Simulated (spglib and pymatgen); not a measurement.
Space group Cmcm (No. 63); a = 5.4864 Å, b = 8.3281 Å, c = 6.3368 Å, α = β = γ = 90.00°

```
atom  site  symmetry       x       y       z
----  ----  --------  ------  ------  ------
Mg      4a     2/m..  0.0000  0.0000  0.0000
Cr      4c       m2m  0.0000  0.3586  0.2500
O       8g       ..m  0.2525  0.4733  0.2500
O       8f       m..  0.0000  0.2464  0.0421
```

Q: List all atoms of the conventional cell.

A: 24 atoms, in fractional coordinates:

```tsv
atom	x	y	z
Mg	0.0000	0.0000	0.0000
Mg	0.0000	0.0000	0.5000
Mg	0.5000	0.5000	0.0000
Mg	0.5000	0.5000	0.5000
Cr	0.0000	0.3586	0.2500
Cr	0.0000	0.6414	0.7500
Cr	0.5000	0.1414	0.7500
Cr	0.5000	0.8586	0.2500
O	0.2475	0.0267	0.7500
O	0.2475	0.9733	0.2500
O	0.2525	0.4733	0.2500
O	0.2525	0.5267	0.7500
O	0.7475	0.4733	0.2500
O	0.7475	0.5267	0.7500
O	0.7525	0.0267	0.7500
O	0.7525	0.9733	0.2500
O	0.0000	0.2464	0.0421
O	0.0000	0.2464	0.4579
O	0.0000	0.7536	0.5421
O	0.0000	0.7536	0.9579
O	0.5000	0.2536	0.5421
O	0.5000	0.2536	0.9579
O	0.5000	0.7464	0.0421
O	0.5000	0.7464	0.4579
```

Coordinates from mp-19120 of the Materials Project (computed, not measured). Worked out with spglib and pymatgen to 0.01 Å.
